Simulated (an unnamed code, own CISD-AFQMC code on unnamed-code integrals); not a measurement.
H4BNSi, SMILES `B[Si]N` (lower singlet) (charge 0, multiplicity 1). This singlet lies 0.72 eV below the relaxed triplet at the level frozen-core CCSD(T)/cc-pVTZ // PBE0-D3(BJ)/def2-TZVP (unnamed code).

Z-matrix (Å, degrees):
```
Si
N 1 1.7043
H 2 1.0067 1 127.22
H 2 1.0075 3 112.00 1 179.99
B 1 1.9894 2 106.41 3 -0.01
H 5 1.2015 1 121.00 2 -98.74
H 5 1.2015 6 115.81 1 163.36
```
Charge 0, multiplicity 1.

Frozen-core correlation energies in cc-pVDZ at a geometry from PBE0-D3(BJ)/def2-TZVP, on an HF energy of -370.34359 Ha (<S^2> = 0.00). Wave-function levels are from the unnamed code, the walk from an own CISD-AFQMC code on the unnamed code integrals (time step 0.005/Ha, trial state from CCSD amplitudes, largest double 0.06).

```csv
level,correlation energy (mHa)
MP2,-336.2
CCSD,-380.4
CCSD(T),-391.8
CCSDT(Q),-394.1
```

What correlation energy does phaseless AFQMC give, and where does it lie among these levels?

-394.0 ± 0.4 mHa (one standard error). AFQMC minus each level: MP2 -57.8 mHa, CCSD -13.6 mHa, CCSD(T) -2.2 mHa, CCSDT(Q) +0.1 mHa.
